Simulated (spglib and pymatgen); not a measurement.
# YMgAlGe$_{2}$ structure problem

Space group P3m1 (No. 156); a = 4.3114 Å, b = 4.3114 Å, c = 6.8835 Å, α = 90.00°, β = 90.00°, γ = 120.00°

```tsv
atom	site	symmetry	x	y	z
Y	1a	3m.	0.0000	0.0000	0.0059
Mg	1c	3m.	0.6667	0.3333	0.3608
Al	1b	3m.	0.3333	0.6667	0.6297
Ge	1b	3m.	0.3333	0.6667	0.2444
Ge	1c	3m.	0.6667	0.3333	0.7593
```

Task: List the strongest reflections for Cu Kα radiation (λ = 1.54184 Å).

Result: Simulated powder pattern, Cu Kα, λ = 1.54184 Å (kinematic, ideal powder, no thermal factors, no anomalous dispersion; the 30 strongest lines at most, above 1 %, up to 2θ = 90°):

```json
[
 {"2θ (°)": "12.86", "d (Å)": "6.883", "I/Imax (%)": "17", "hkl": "(0001)"},
 {"2θ (°)": "25.89", "d (Å)": "3.442", "I/Imax (%)": "4.2", "hkl": "(0002)"},
 {"2θ (°)": "27.17", "d (Å)": "3.282", "I/Imax (%)": "100", "hkl": "(0 1 -1 1)+(1 0 -1 1)"},
 {"2θ (°)": "35.47", "d (Å)": "2.531", "I/Imax (%)": "78", "hkl": "(0 1 -1 2)+(1 0 -1 2)"},
 {"2θ (°)": "39.27", "d (Å)": "2.294", "I/Imax (%)": "3.9", "hkl": "(0003)"},
 {"2θ (°)": "41.91", "d (Å)": "2.156", "I/Imax (%)": "66", "hkl": "(1 1 -2 0)"},
 {"2θ (°)": "44.02", "d (Å)": "2.057", "I/Imax (%)": "5.2", "hkl": "(1 1 -2 1)"},
 {"2θ (°)": "46.45", "d (Å)": "1.955", "I/Imax (%)": "35", "hkl": "(1 0 -1 3)+(0 1 -1 3)"},
 {"2θ (°)": "49.92", "d (Å)": "1.827", "I/Imax (%)": "4.1", "hkl": "(1 1 -2 2)"},
 {"2θ (°)": "50.66", "d (Å)": "1.802", "I/Imax (%)": "18", "hkl": "(2 0 -2 1)+(0 2 -2 1)"},
 {"2θ (°)": "53.23", "d (Å)": "1.721", "I/Imax (%)": "4.5", "hkl": "(0004)"},
 {"2θ (°)": "56.04", "d (Å)": "1.641", "I/Imax (%)": "20", "hkl": "(2 0 -2 2)+(0 2 -2 2)"},
 {"2θ (°)": "58.77", "d (Å)": "1.571", "I/Imax (%)": "6.9", "hkl": "(1 1 -2 3)"},
 {"2θ (°)": "59.11", "d (Å)": "1.563", "I/Imax (%)": "1.6", "hkl": "(1 0 -1 4)+(0 1 -1 4)"},
 {"2θ (°)": "64.33", "d (Å)": "1.448", "I/Imax (%)": "13", "hkl": "(0 2 -2 3)+(2 0 -2 3)"},
 {"2θ (°)": "67.79", "d (Å)": "1.382", "I/Imax (%)": "15", "hkl": "(1 2 -3 1)+(2 1 -3 1)"},
 {"2θ (°)": "68.11", "d (Å)": "1.377", "I/Imax (%)": "1.3", "hkl": "(0005)"},
 {"2θ (°)": "69.95", "d (Å)": "1.345", "I/Imax (%)": "12", "hkl": "(1 1 -2 4)"},
 {"2θ (°)": "72.37", "d (Å)": "1.306", "I/Imax (%)": "19", "hkl": "(1 2 -3 2)+(2 1 -3 2)"},
 {"2θ (°)": "73.29", "d (Å)": "1.292", "I/Imax (%)": "8.9", "hkl": "(0 1 -1 5)+(1 0 -1 5)"},
 {"2θ (°)": "76.55", "d (Å)": "1.245", "I/Imax (%)": "11", "hkl": "(3 0 -3 0)"},
 {"2θ (°)": "79.78", "d (Å)": "1.202", "I/Imax (%)": "14", "hkl": "(2 1 -3 3)+(1 2 -3 3)"},
 {"2θ (°)": "83.28", "d (Å)": "1.160", "I/Imax (%)": "4.5", "hkl": "(1 1 -2 5)"},
 {"2θ (°)": "88.18", "d (Å)": "1.108", "I/Imax (%)": "5.5", "hkl": "(2 0 -2 5)+(0 2 -2 5)"},
 {"2θ (°)": "89.33", "d (Å)": "1.097", "I/Imax (%)": "4.2", "hkl": "(1 0 -1 6)+(0 1 -1 6)"},
 {"2θ (°)": "89.61", "d (Å)": "1.094", "I/Imax (%)": "2.2", "hkl": "(3 0 -3 3)+(0 3 -3 3)"},
 {"2θ (°)": "89.90", "d (Å)": "1.091", "I/Imax (%)": "1.0", "hkl": "(2 1 -3 4)+(1 2 -3 4)"}
]
```

The structure is the DFT-relaxed one (GGA, GGA+U or r2SCAN) of Materials Project entry mp-1215910. (spglib and pymatgen; tolerance 0.01 Å.)
